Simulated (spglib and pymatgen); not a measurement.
Total pair distribution g(r) of the ideal crystal, all pairs weighted alike, broadened by a Gaussian of σ = 0.08 Å:

```
r (Å) | g(r)
      1.6 |  0.00
      1.7 |  0.01
      1.8 | ### 0.30
      1.9 | ################## 1.96
      2.0 | ############################## 3.36
      2.1 | ################ 1.81
      2.2 | ### 0.33
      2.3 |  0.02
      2.4 |  0.01
      2.5 | # 0.14
      2.6 | ####### 0.76
      2.7 | ############# 1.48
      2.8 | ######################## 2.73
      2.9 | ########################## 2.96
      3.0 | ######### 0.98
      3.1 | ## 0.19
      3.2 | ####### 0.82
      3.3 | ############# 1.46
      3.4 | ######## 0.85
      3.5 | ## 0.22
      3.6 | ## 0.19
      3.7 | ######### 1.01
      3.8 | ################# 1.87
      3.9 | ############### 1.72
      4.0 | ########## 1.15
      4.1 | ##### 0.57
      4.2 | ##### 0.54
      4.3 | ##### 0.53
      4.4 | ### 0.33
      4.5 | ##### 0.61
      4.6 | ############ 1.37
      4.7 | ################## 2.03
      4.8 | ############# 1.42
      4.9 | ###### 0.64
      5.0 | ###### 0.72
      5.1 | ###### 0.62
      5.2 | ##### 0.55
      5.3 | ############# 1.43
      5.4 | ################# 1.86
      5.5 | ############# 1.45
      5.6 | ########### 1.27
      5.7 | ######### 1.05
      5.8 | ####### 0.80
      5.9 | #### 0.44
      6.0 | ### 0.29
```

Problem. To which candidate does the pair distribution belong?
(A) MnBiO3, Cc (No. 9), a = 9.6849 Å, b = 5.6829 Å, c = 9.9845 Å, α = γ = 90.00°, β = 110.48°
(B) YMnO3, Pnma (No. 62), a = 5.8895 Å, b = 7.4955 Å, c = 5.3362 Å, α = β = γ = 90.00°
(C) Rb2Mn3O4, C2/c (No. 15), a = 15.5640 Å, b = 6.6529 Å, c = 5.9790 Å, α = γ = 90.00°, β = 101.93°
(D) Mn7BiO12, C2/m (No. 12), a = 10.7004 Å, b = 7.5579 Å, c = 7.5888 Å, α = γ = 90.00°, β = 134.79°

Solution. D, Mn7BiO12, C2/m (No. 12), a = 10.7004 Å, b = 7.5579 Å, c = 7.5888 Å, α = γ = 90.00°, β = 134.79°

Other candidates: YMnO3, DFT-relaxed, Materials Project mp-20699; MnBiO3, DFT-relaxed, Materials Project mp-1106239; Rb2Mn3O4, DFT-relaxed, Materials Project mp-1188117.

Coordinates from mp-1189861 of the Materials Project (computed, not measured). Analysis: spglib and pymatgen, 0.01 Å.
